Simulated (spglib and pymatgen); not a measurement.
K2YNb5O15 in Cmmm

Space group Cmmm (No. 65); a = 10.474 Å, b = 15.496 Å, c = 3.975 Å, α = 90.00°, β = 90.00°, γ = 90.00°

| atom | site | symmetry | x | y | z |
|---|---|---|---|---|---|
| K | 4i | m2m | 0.0000 | 0.2981 | 0.0000 |
| Y | 2a | mmm | 0.0000 | 0.0000 | 0.0000 |
| Nb | 8q | ..m | 0.1889 | 0.1295 | 0.5000 |
| Nb | 2c | mmm | 0.0000 | 0.5000 | 0.5000 |
| O | 4h | 2mm | 0.3727 | 0.5000 | 0.5000 |
| O | 4j | m2m | 0.5000 | 0.3386 | 0.5000 |
| O | 8q | ..m | 0.3652 | 0.0924 | 0.5000 |
| O | 8p | ..m | 0.1634 | 0.1159 | 0.0000 |
| O | 4f | ..2/m | 0.2500 | 0.2500 | 0.5000 |
| O | 2b | mmm | 0.0000 | 0.5000 | 0.0000 |

**Question.** Describe the stacking of atomic layers parallel to (001) and the surface mesh of an ideal cut.

**Answer.** Surface mesh 9.352 Å × 9.352 Å, angle 111.9°, area 81.15 Å². The stacking repeats (up to a lateral shift) every 3.975 Å. Layers (atoms within 0.1 Å grouped), per mesh:

| layer | height (Å) | atoms | formal charge | gap to next (Å) |
|---|---|---|---|---|
| 1 | 0.00 | Nb5 O10 | +5 | 1.99 |
| 2 | 1.99 | K2 O5 Y | -5 | 1.99 |

With formal charges K +1, Y +3, Nb +5, O -2: every repeat unit of whole layers carries a dipole, Tasker type III (polar); the ideal cut needs charge compensation.

Structure: Materials Project mp-558325, relaxed with DFT. By spglib and pymatgen, symprec 0.01 Å.
